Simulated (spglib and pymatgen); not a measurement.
K$_{3}$Na has the cubic space group Pm-3m (No. 221), the Cu3Au type structure, Pearson symbol cP4. Conventional cell: a = 6.3693 Å, b = 6.3693 Å, c = 6.3693 Å, α = 90.00°, β = 90.00°, γ = 90.00°. K on 3c sees 8 K at 4.504 Å and 4 Na at 4.504 Å (cuboctahedral). Na on 1a sees 12 K at 4.504 Å (cuboctahedral). (Neighbours: up to the widest gap in distance over summed covalent radii, below 1.35, at either atom.)

Compute the powder pattern for Cu Kα radiation (λ = 1.54184 Å).

Simulated powder pattern, Cu Kα, λ = 1.54184 Å (kinematic, ideal powder, no thermal factors, no anomalous dispersion; the 30 strongest lines at most, above 1 %, up to 2θ = 90°):

```csv
2θ (°),d (Å),I/Imax (%),hkl
13.90,6.369,3.9,(100)
19.71,4.504,3.4,(110)
24.20,3.677,100,(111)
28.02,3.185,51,(200)
31.41,2.848,1.8,(210)
34.49,2.600,1.4,(211)
40.04,2.252,36,(220)
47.34,1.920,42,(311)
49.58,1.839,12,(222)
57.91,1.592,5.2,(400)
63.68,1.461,15,(331)
65.54,1.424,14,(420)
72.73,1.300,9.6,(422)
77.94,1.226,10,(511)+(333)
86.42,1.126,3.0,(440)
```

The structure is the DFT-relaxed one (GGA, GGA+U or r2SCAN) of Materials Project entry mp-1184844. By spglib and pymatgen, symprec 0.01 Å.
